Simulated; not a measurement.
A thermal frame of GaN (zinc blende; a metastable form), cell Ga32N32, started from the crystal [in the run: it stayed crystalline; mean temperature 314 K (target 300 K); density 6.08 g/cm³], from MD with PBEsol at 300 K. These are PBEsol (plane waves, PAW) values and carry that method's errors.

| Property | Result |
|---|---|
| plane-wave cutoff | 420 eV |
| k-points | 2x2x2 mesh shifted by half a step |
| Fermi-Dirac width | 0.026 eV |
| spin | not polarised; no spin-orbit coupling |



```xyz
64
Lattice="9.0100 0.0000 0.0000 0.0000 9.0100 0.0000 0.0000 0.0000 9.0100" Properties=species:S:1:pos:R:3 pbc="T T T"
Ga     0.0364     0.1746     0.2810
N      1.1655     1.2008     3.5732
Ga     0.0189     2.3427     2.4991
N      1.1847     3.3860     1.3384
Ga     2.3293     0.0627     2.3972
N      3.3813     1.1305     1.3214
Ga     2.3332     2.3263     0.2224
N      3.4824     3.4143     3.6849
Ga     0.0417     0.0745     4.7971
N      1.1915     1.2093     8.1748
Ga     0.1235     2.4595     7.0347
N      1.1109     3.4410     5.7950
Ga     2.2717     0.0237     7.0385
N      3.4029     1.1961     5.8879
Ga     2.2413     2.2802     4.7528
N      3.3583     3.4225     8.1605
Ga     0.1261     4.5928     0.2243
N      1.2495     5.7557     3.5731
Ga     0.1198     6.8410     2.4856
N      1.1708     7.9511     1.3093
Ga     2.3211     4.4877     2.5342
N      3.4248     5.6643     1.4446
Ga     2.3904     6.7792     0.2903
N      3.3678     8.0318     3.5991
Ga     0.0622     4.5880     4.7297
N      1.2159     5.7599     8.0315
Ga     0.0489     6.8949     7.0083
N      1.2156     7.9752     5.9158
Ga     2.3214     4.5437     7.0090
N      3.4391     5.6653     5.8736
Ga     2.2811     6.8833     4.7675
N      3.5101     7.9636     8.1873
Ga     4.6528     0.0277     0.2708
N      5.6417     1.2159     3.6353
Ga     4.5686     2.3085     2.5211
N      5.7226     3.4337     1.3876
Ga     6.7462     0.1168     2.5077
N      7.9370     1.2249     1.3795
Ga     6.8303     2.2556     0.1887
N      7.9010     3.4628     3.6343
Ga     4.4741     0.0758     4.7109
N      5.7148     1.2169     8.0827
Ga     4.5020     2.2801     7.0059
N      5.6419     3.3777     5.8091
Ga     6.8895     0.0993     7.0162
N      8.0519     1.2227     5.9171
Ga     6.8311     2.2514     4.7303
N      7.8885     3.5254     8.1759
Ga     4.5760     4.5297     0.3280
N      5.7404     5.6712     3.6047
Ga     4.5536     6.7406     2.5373
N      5.6988     7.8694     1.3744
Ga     6.8345     4.5983     2.4786
N      7.9551     5.7440     1.3710
Ga     6.7653     6.8562     0.2107
N      7.9166     7.9647     3.6733
Ga     4.5601     4.6097     4.7556
N      5.6334     5.7001     8.0619
Ga     4.5051     6.8554     6.9468
N      5.7176     8.0407     5.7551
Ga     6.7393     4.5674     7.0919
N      7.9641     5.7178     5.8873
Ga     6.7814     6.8288     4.7508
N      7.9482     8.0219     8.1564
```

Give the forces on atoms 1, 5, 16, 17, 20, 21, 22, 23, 28, 35, 49, 51, 52, 57, 58, 59 (eV/Å), the static pressure (no kinetic part).


| atom | Fx Fy Fz |
|---|---|
| Ga1 | 0.541 -1.333 -0.266 |
| Ga5 | -1.432 -0.070 0.863 |
| N16 | 1.618 0.719 -0.544 |
| Ga17 | -0.638 0.655 0.282 |
| N20 | 0.305 0.042 0.082 |
| Ga21 | -0.203 0.135 0.042 |
| N22 | 0.262 -0.516 -0.523 |
| Ga23 | -0.910 0.648 -0.775 |
| N28 | -0.646 -0.190 -0.518 |
| Ga35 | -0.549 0.163 -0.621 |
| Ga49 | -0.281 0.371 -1.049 |
| Ga51 | 0.010 1.202 0.225 |
| N52 | -0.407 0.967 0.846 |
| Ga57 | 0.605 -0.885 -0.086 |
| N58 | -0.500 0.528 1.343 |
| Ga59 | 0.935 0.334 0.066 |
static pressure (no kinetic part): -0.11 GPa
